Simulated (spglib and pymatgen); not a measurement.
Input:

```cif
data_Cu4O14P4
_chemical_formula_sum 'Cu4 P4 O14'
_space_group_name_H-M_alt 'P 1'
_space_group_IT_number 1
_cell_length_a 5.34516
_cell_length_b 5.34516
_cell_length_c 9.20581
_cell_angle_alpha 103.162
_cell_angle_beta 103.162
_cell_angle_gamma 98.358
loop_
_space_group_symop_operation_xyz
  'x, y, z'
loop_
_atom_site_label
_atom_site_type_symbol
_atom_site_fract_x
_atom_site_fract_y
_atom_site_fract_z
_atom_site_occupancy
Cu1 Cu 0.71087 0.33881 0.99072 1
Cu2 Cu 0.28913 0.66119 0.00928 1
Cu3 Cu 0.66119 0.28913 0.50928 1
Cu4 Cu 0.33881 0.71087 0.49072 1
P1 P 0.79517 0.81831 0.29364 1
P2 P 0.20483 0.18169 0.70636 1
P3 P 0.18169 0.20483 0.20636 1
P4 P 0.81831 0.79517 0.79364 1
O1 O 0.98396 0.68754 0.38027 1
O2 O 0.01604 0.31246 0.61973 1
O3 O 0.31246 0.01604 0.11973 1
O4 O 0.68754 0.98396 0.88027 1
O5 O 0.61783 0.93313 0.38624 1
O6 O 0.38217 0.06687 0.61376 1
O7 O 0.06687 0.38217 0.11376 1
O8 O 0.93313 0.61783 0.88624 1
O9 O 0.05950 0.94050 0.75000 1
O10 O 0.94050 0.05950 0.25000 1
O11 O 0.62806 0.62692 0.63824 1
O12 O 0.37194 0.37308 0.36176 1
O13 O 0.37308 0.37194 0.86176 1
O14 O 0.62692 0.62806 0.13824 1
```

### Question
What is the symmetry of this crystal? Give space group, standard cell and sites.

### Answer
Monoclinic, point group 2/m, Pearson symbol mS44; the primitive cell holds 22 atoms. Sites, in one of the equivalent choices of origin:

Space group C2/c (No. 15); a = 6.988 Å, b = 8.090 Å, c = 9.206 Å, α = γ = 90.00°, β = 110.39°

```json
[
 {"atom": "Cu", "site": "8f", "symmetry": "1", "x": "0.4752", "y": "0.1860", "z": "0.0093"},
 {"atom": "P", "site": "8f", "symmetry": "1", "x": "0.1933", "y": "0.0116", "z": "0.2064"},
 {"atom": "O", "site": "8f", "symmetry": "1", "x": "0.1643", "y": "0.1482", "z": "0.6197"},
 {"atom": "O", "site": "8f", "symmetry": "1", "x": "0.2245", "y": "0.1577", "z": "0.1138"},
 {"atom": "O", "site": "4e", "symmetry": "2", "x": "0.0000", "y": "0.0595", "z": "0.2500"},
 {"atom": "O", "site": "8f", "symmetry": "1", "x": "0.3725", "y": "0.0006", "z": "0.3618"}
]
```

Structure: Materials Project mp-3638, relaxed with DFT. Analysis: spglib and pymatgen, 0.01 Å.
